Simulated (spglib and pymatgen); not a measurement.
W$_{2}$N$_{3}$ structure problem

```
W2N3
1.0
    2.50168    -4.30584     0.00000
    2.50168     4.30584     0.00000
   -1.68469     0.00000     5.08048
W N
4 6
Direct
  0.00637   0.66931   0.00907
  0.66931   0.00637   0.00907
  0.32251   0.32251   0.98429
  0.50816   0.50816   0.52139
  0.90619   0.90619   0.74986
  0.25502   0.58802   0.74713
  0.58802   0.25502   0.74713
  0.41957   0.73587   0.25056
  0.73587   0.41957   0.25056
  0.09633   0.09633   0.25293
```

Task: Compute the reciprocal basis b1, b2, b3 (a_i·b_j = 2π δ_ij).

Result: rows in 1/Å:
```
 1.2558  -0.7296   0.4164
 1.2558   0.7296   0.4164
 0.0000   0.0000   1.2367
```

Zone volume 2.266 Å⁻³.

Task: How many irreducible k-points remain of a Γ-centred 8×8×7 mesh, with time reversal?

Result: 129 of 448.

Coordinates from mp-1216242 of the Materials Project (computed, not measured). By spglib and pymatgen, symprec 0.01 Å.
